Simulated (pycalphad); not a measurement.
All values are pycalphad results on the COST 507 light-alloy database (1999) (1 atm), not direct measurements. These are 1990s assessments: newer ones move some temperatures and phases. Phase fractions are per mole of atoms.

Compare equilibrium and Scheil-Gulliver solidification of Al-31.6Zn (at.%).

Both start at the liquidus, 833 K. In full equilibrium the last liquid goes at 735 K (range 98 K), and at 700 K the alloy holds fcc. With no diffusion in the solid (Scheil-Gulliver, steps of 2 K) the liquid lasts to an invariant point at 654 K (range 179 K), where the last 0.14 of it freezes; the solid then holds fcc 0.90, hcp (Zn) 0.10.

```json
[
 {"last step ahead of the change, T (K)": "833", "liquid left there": "1.00", "liquid composition there (at.%)": "31.6 Zn", "solids forming below it": "fcc"},
 {"last step ahead of the change, T (K)": "654", "liquid left there": "0.14", "liquid composition there (at.%)": "88.4 Zn", "solids forming below it": "fcc + hcp (Zn)"}
]
```
Solids once formed stay as they are in this model, so peritectic reactions do not proceed; the changes are located to one step.
